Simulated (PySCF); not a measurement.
Gas-phase reaction: (CH3)2SiH2 + 3 vinylsilane + C4H10 (isobutane) ⇌ 4 (CH3)3Si

Method: PySCF energies (xtb for GFN2) plus ideal-gas RRHO corrections (1 bar). † marks an energy on the PBE0/def2-TZVP geometry and frequencies; other levels use their own. MP2 freezes the core. Open shells (unrestricted): (CH3)3Si (multiplicity 2); the rest are closed-shell singlets. GFN2 has no spin-polarisation term. (CH3)3Si: computed as isolated molecules; such fragments, hydroxides, amides, oligomers or adducts are transient or little studied in the gas. MP2 isn't extrapolated to the basis-set limit; its ΔH°(298 K) is 63.8 kJ in def2-SVP and 19.5 kJ in def2-TZVPP. The harmonic model lacks anharmonicity and excited electronic states, which grow with temperature; levels with a mode under 35 cm⁻¹ are left out. Internal rotation in (CH3)2SiH2, vinylsilane, C4H10 (isobutane), (CH3)3Si is treated as a harmonic vibration of one conformer, which makes the entropy rough.

| level | ΔE electronic, kJ | ΔH°(298 K), kJ | ΔS°(298 K), J/K | ΔG°(800 K), kJ |
|---|---|---|---|---|
| GFN2-xTB | 441 | 515 | -94 | 590 |
| M06-2X/def2-TZVP† | -49 | 0 | -99 | 71 |
| MP2/def2-TZVPP† | -30 | 19 | -99 | 91 |
| PBE0/def2-SVP† | -60 | -10 | -99 | 61 |
| ωB97M-V/def2-TZVP† | 8 | 57 | -99 | 129 |
| ωB97X-V/def2-TZVP† | -2 | 47 | -99 | 118 |
ΔH° is lowest at PBE0/def2-SVP† and highest at GFN2-xTB. No reference value is set beside these.
